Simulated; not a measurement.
A set of related cells and their density of states at the Fermi level.

Cell A: a slab of composition Pt3, 3 atoms, hexagonal cell of 2.77 Å (6.7 Å²), symmetry P-3m1, 4.7 Å thick under 16 Å of vacuum, in-plane vectors held at the given values, so it may be strained; planes from bottom to top: Pt × 3; a model cell; spin state with PBE: no moments, k-point mesh 19×19×1.
```yaml
crystal:
  lattice:
    - [2.77186, 0.00000, 0.00000]
    - [1.38593, 2.40050, 0.00000]
    - [0.00000, 0.00000, 20.52643]
  atoms:
    - { symbol: Pt, position: [0.33333, 0.33333, 0.38565] }
    - { symbol: Pt, position: [0.66667, 0.66667, 0.50000] }
    - { symbol: Pt, position: [0.00000, 0.00000, 0.61435] }
```

Cell B: a slab of composition Pt4, 4 atoms, hexagonal cell of 2.77 Å (6.7 Å²), symmetry P-3m1, 7.0 Å thick under 16 Å of vacuum, in-plane vectors held at the given values, so it may be strained; planes from bottom to top: Pt × 4; a model cell; spin state with PBE: no moments, k-point mesh 19×19×1.
```
CELL_PARAMETERS angstrom
      2.77186     0.00000     0.00000
      1.38593     2.40050     0.00000
      0.00000     0.00000    22.78964
ATOMIC_POSITIONS crystal
  Pt 0.00000 0.00000 0.34685
  Pt 0.33333 0.33333 0.44932
  Pt 0.66667 0.66667 0.55068
  Pt 0.00000 0.00000 0.65315
```

Cell C: a slab of composition Pt5, 5 atoms, hexagonal cell of 2.77 Å (6.7 Å²), symmetry P-3m1, 9.3 Å thick under 16 Å of vacuum, in-plane vectors held at the given values, so it may be strained; planes from bottom to top: Pt × 5; a model cell; spin state with PBE: no moments, k-point mesh 19×19×1.
```
CELL_PARAMETERS angstrom
      2.77186     0.00000     0.00000
      1.38593     2.40050     0.00000
      0.00000     0.00000    25.05285
ATOMIC_POSITIONS crystal
  Pt 0.66667 0.66667 0.31406
  Pt 0.00000 0.00000 0.40769
  Pt 0.33333 0.33333 0.50000
  Pt 0.66667 0.66667 0.59231
  Pt 0.00000 0.00000 0.68594
```

Computed with an electronic-structure code (plane waves, PAW), the program's default PAW set, cutoff 500 eV. The structures are at rest with PBE, within the held lattices; other levels are single points on them. Neutral cells; Fermi-Dirac smearing of at most 0.10 eV in the solids, energies taken to zero width. The lattices are those relaxed with PBE or held as stated, so at other levels the solids can be strained. The structures are the rest points that the relaxations reached, not proven lowest. Spin-orbit coupling is left out. No correction for cell size. A dispersion term ran beside these levels; it doesn't touch the electrons. Cell C has a net moment of 0.3 μB with r2SCAN and 0.0 μB with PBE. Both spins, broadened by a Gaussian of 0.2 eV on the run's mesh.

Question: What does r2SCAN give for the density of states at the Fermi level of each cell (states/eV per atom)?

Answer: 
```tsv
system	r2SCAN
A	1.8
B	1.7
C	1.7
```

With r2SCAN the value is lowest for B and C and highest for A.

The program is a code for electronic structure.
